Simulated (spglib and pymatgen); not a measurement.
Film: SmHo3, P6₃/mmc (No. 194), a = b = 7.2234 Å, c = 5.7758 Å, α = β = 90.00°, γ = 120.00°.

Substrate: SrTiO3, Pm-3m (No. 221), a = b = c = 3.9127 Å, α = β = γ = 90.00°; face (001).

Find a small coincidence cell for low-index faces of SmHo3 on SrTiO3 (001), and its misfit.

One answer among several that fit: lattice matching after Zur and McGill, cells up to 250 Å², about 3 % in length and 1 % in angle, strain as put on the film; geometry alone, chemistry at the interface ignored.

```csv
film face,film meshes,substrate meshes,area (Å²),side 1 (Å),side 2 (Å),angle (°),strain 1 (%),strain 2 (%)
(001),5,15,229.6,12.37,19.56,71.6,-1.1,+2.4
(100),none,–,–,–,–,–,–,–
(110),none,–,–,–,–,–,–,–
(101),none,–,–,–,–,–,–,–
```

SrTiO3: Structure: Materials Project mp-5229, relaxed with DFT.

Structure: Materials Project mp-1187022, relaxed with DFT. (spglib and pymatgen; tolerance 0.01 Å.)
